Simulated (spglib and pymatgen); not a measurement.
## Nb4CoSi: one structure

```
CELL_PARAMETERS angstrom
      6.22851     0.00000     0.00000
      0.00000     6.22851     0.00000
      0.00000     0.00000     5.02323
ATOMIC_POSITIONS crystal
  Nb 0.33334 0.15245 0.50000
  Nb 0.66666 0.84755 0.50000
  Nb 0.84755 0.33334 0.50000
  Nb 0.15245 0.66666 0.50000
  Nb 0.33334 0.84755 0.00000
  Nb 0.66666 0.15245 0.00000
  Nb 0.84755 0.66666 0.00000
  Nb 0.15245 0.33334 0.00000
  Co 0.00000 0.00000 0.75000
  Co 0.00000 0.00000 0.25000
  Si 0.50000 0.50000 0.75000
  Si 0.50000 0.50000 0.25000
```

Give it as an XYZ file.


```xyz
12
Lattice="6.2285 0.0000 0.0000 0.0000 6.2285 0.0000 0.0000 0.0000 5.0232" Properties=species:S:1:pos:R:3 pbc="T T T"
Nb     2.0762     0.9495     2.5116
Nb     4.1523     5.2790     2.5116
Nb     5.2790     2.0762     2.5116
Nb     0.9495     4.1523     2.5116
Nb     2.0762     5.2790     0.0000
Nb     4.1523     0.9495     0.0000
Nb     5.2790     4.1523     0.0000
Nb     0.9495     2.0762     0.0000
Co     0.0000     0.0000     3.7674
Co     0.0000     0.0000     1.2558
Si     3.1143     3.1143     3.7674
Si     3.1143     3.1143     1.2558
```

Structure: Materials Project mp-10003, relaxed with DFT. (spglib and pymatgen; tolerance 0.01 Å.)
